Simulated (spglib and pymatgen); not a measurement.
## Li$_{2}$ZnCl$_{4}$: a form to analyse

A powder of Li2ZnCl4 is cubic.

Simulated powder pattern, Cu Kα, λ = 1.54184 Å (kinematic, ideal powder, no thermal factors, no anomalous dispersion; the 18 strongest lines at most, above 1 %, up to 2θ = 90°):

```
2θ (°)  I/Imax (%)
------  ----------
14.92           47
24.48           71
28.79           54
30.10          100
34.89           18
38.14           24
43.09           31
45.84           25
50.18           87
52.65           11
56.60           13
58.88          6.8
59.63           32
68.24           15
70.30           10
73.69           13
78.99          7.1
81.61           13
```

Problem. Assign Miller indices and find the cell.

Solution. With 1/d² = (h² + k² + l²)/a², the values of sin²θ stand in the ratios 3 : 8 : 11 : 12 : 16 : 19 : 24 : 27 : 32 : 35 : 40 : 43 : 44 : 56 : 59 : 64 : 72 : 76. Centring F, a = b = c = 10.285 Å, α = β = γ = 90.00°. Lines: 14.92° (111), 24.48° (220), 28.79° (311), 30.10° (222), 34.89° (400), 38.14° (331), 43.09° (422), 45.84° (511)+(333), 50.18° (440), 52.65° (531), 56.60° (620), 58.88° (533), 59.63° (622), 68.24° (642), 70.30° (553)+(731), 73.69° (800), 78.99° (822)+(660), 81.61° (662). The structure behind the pattern has space group Fd-3m, origin choice 1 (No. 227); the lines alone need not fix it.

The structure is the DFT-relaxed one (GGA, GGA+U or r2SCAN) of Materials Project entry mp-22961. Worked out with spglib and pymatgen to 0.01 Å.
